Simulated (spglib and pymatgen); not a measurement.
TbBiRh: hexagonal, a = 7.6227 Å, b = 7.6227 Å, c = 3.9878 Å, α = 90.00°, β = 90.00°, γ = 120.00°.

**Question.** Compute d for (312) and (-1 2 1) and their interplanar angle.

**Answer.** d(312) = 1.349 Å, d(-1 2 1) = 2.755 Å, angle between normals 53.5°; both lie in the zone [-3 -5 7].

**Question.** Give the spacings of the planes (0 -1 1) and (3 3 -2) and the angle between them.

**Answer.** d(0 -1 1) = 3.413 Å, d(3 3 -2) = 1.071 Å, angle between normals 146.9°; both lie in the zone [-1 3 3].

**Question.** Give the spacings of the planes (3 -2 1) and (-1 -1 2) and the angle between them.

**Answer.** d(3 -2 1) = 2.115 Å, d(-1 -1 2) = 1.767 Å, angle between normals 70.0°; both lie in the zone [-3 -7 -5].

The structure is the DFT-relaxed one (GGA, GGA+U or r2SCAN) of Materials Project entry mp-1205981. By spglib and pymatgen, symprec 0.01 Å.
